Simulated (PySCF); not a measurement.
Bonds broken one at a time in the series HS-X. Gas-phase values, no solvent. One relaxed conformer stands for each flexible species; it need not be the lowest. Strings in code marks are SMILES.

The four lowest singlet excitations (Tamm–Dancoff). Calculation: B3LYP-D3(BJ)/def2-TZVP in PySCF. B3LYP has the VWN-RPA correlation part, as in Gaussian. Excitations are Tamm–Dancoff values on a coarser integration grid. The basis has no diffuse functions, so Rydberg states are missing or too high.

```tsv
state	energy (eV)	wavelength (nm)	oscillator strength
S1	5.40	230	0.002
S2	6.66	186	0.014
S3	7.09	175	0.030
S4	7.77	160	0.003
```

Question: Say which member gives these states.
A) `O=CS` (O–C–S–H torsion 0°)
B) `COC(=O)S` (C–O–C–S torsion -180°, O–C–S–H torsion 0°)
C) `COS` (C–O–S–H torsion 82°)
D) `CCS` (C–C–S–H torsion 62°)

Answer: D, `CCS` (C–C–S–H torsion 62°)
